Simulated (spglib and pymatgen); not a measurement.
```cif
data_Dy8Rh12Si20
_chemical_formula_sum 'Dy8 Si20 Rh12'
_space_group_name_H-M_alt 'C2/c'
_space_group_IT_number 15
_space_group_name_Hall '-C 2yc'
_cell_length_a 11.05835
_cell_length_b 11.76019
_cell_length_c 5.65296
_cell_angle_alpha 90.000
_cell_angle_beta 118.107
_cell_angle_gamma 90.000
loop_
_atom_site_label
_atom_site_type_symbol
_atom_site_symmetry_multiplicity
_atom_site_Wyckoff_symbol
_atom_site_fract_x
_atom_site_fract_y
_atom_site_fract_z
_atom_site_occupancy
Dy1 Dy 8 f 0.26750 0.13383 0.26141 1
Si1 Si 8 f 0.16153 0.10443 0.66095 1
Si2 Si 4 e 0.00000 0.21069 0.25000 1
Si3 Si 4 e 0.00000 0.51172 0.25000 1
Si4 Si 4 e 0.00000 0.22391 0.75000 1
Rh1 Rh 8 f 0.10080 0.36039 0.12667 1
Rh2 Rh 4 e 0.00000 0.00224 0.25000 1
```

Task: Compute the powder pattern for Cu Kα radiation (λ = 1.54184 Å).

Result: Simulated powder pattern, Cu Kα, λ = 1.54184 Å (kinematic, ideal powder, no thermal factors, no anomalous dispersion; the 30 strongest lines at most, above 1 %, up to 2θ = 90°):

| 2θ (°) | d (Å) | I/Imax (%) | hkl |
|---|---|---|---|
| 23.39 | 3.803 | 18 | (021) |
| 23.70 | 3.754 | 9.9 | (220) |
| 23.95 | 3.715 | 25 | (-2 2 1) |
| 24.47 | 3.637 | 42 | (130) |
| 28.48 | 3.134 | 16 | (310) |
| 30.40 | 2.940 | 42 | (040) |
| 31.69 | 2.824 | 37 | (-2 0 2) |
| 33.52 | 2.674 | 9.6 | (-1 1 2) |
| 34.32 | 2.613 | 22 | (-3 1 2) |
| 34.74 | 2.583 | 91 | (221) |
| 35.66 | 2.518 | 70 | (240) |
| 35.90 | 2.501 | 96 | (-4 2 1) |
| 36.02 | 2.493 | 51 | (002) |
| 36.86 | 2.439 | 12 | (400) |
| 37.52 | 2.397 | 25 | (-4 0 2) |
| 40.35 | 2.235 | 9.3 | (311) |
| 41.72 | 2.165 | 15 | (-5 1 1) |
| 44.49 | 2.036 | 100 | (-2 4 2) |
| 51.26 | 1.782 | 19 | (421) |
| 52.68 | 1.737 | 9.2 | (-6 2 1) |
| 56.85 | 1.619 | 21 | (261) |
| 57.63 | 1.599 | 22 | (023)+(152) |
| 57.66 | 1.599 | 17 | (-4 6 1) |
| 59.99 | 1.542 | 19 | (-6 2 3) |
| 63.26 | 1.470 | 12 | (080) |
| 65.62 | 1.423 | 16 | (640) |
| 66.19 | 1.412 | 15 | (-4 0 4) |
| 67.81 | 1.382 | 8.7 | (-8 0 2) |
| 69.68 | 1.349 | 9.4 | (223) |
| 76.60 | 1.244 | 13 | (-2 4 4) |

Structure: Materials Project mp-1188825, relaxed with DFT. By spglib and pymatgen, symprec 0.01 Å.
